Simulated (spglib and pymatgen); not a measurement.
**Zr₃ZnN: a form to analyse**

```yaml
crystal:
  lattice:
    - [1.67718, -5.74235, 0.00000]
    - [1.67718, 5.74235, 0.00000]
    - [0.00000, 0.00000, 8.88908]
  atoms:
    - { symbol: Zr, position: [0.62636, 0.37364, 0.04906] }
    - { symbol: Zr, position: [0.37364, 0.62636, 0.95094] }
    - { symbol: Zr, position: [0.37364, 0.62636, 0.54906] }
    - { symbol: Zr, position: [0.62636, 0.37364, 0.45094] }
    - { symbol: Zr, position: [0.94985, 0.05015, 0.25000] }
    - { symbol: Zr, position: [0.05015, 0.94985, 0.75000] }
    - { symbol: Zn, position: [0.25534, 0.74466, 0.25000] }
    - { symbol: Zn, position: [0.74466, 0.25534, 0.75000] }
    - { symbol: N, position: [0.00000, 0.00000, 0.00000] }
    - { symbol: N, position: [0.00000, 0.00000, 0.50000] }
```

Question: Give the reciprocal lattice vectors (with 2π) and the volume of the Brillouin zone.

Answer: rows in 1/Å:
```
 1.8731  -0.5471   0.0000
 1.8731   0.5471   0.0000
 0.0000   0.0000   0.7068
```

Zone volume 1.449 Å⁻³.

Question: How many irreducible k-points remain of a Γ-centred 8×8×4 mesh, with time reversal?

Answer: 63 of 256.

Coordinates from mp-1014226 of the Materials Project (computed, not measured). (spglib and pymatgen; tolerance 0.01 Å.)
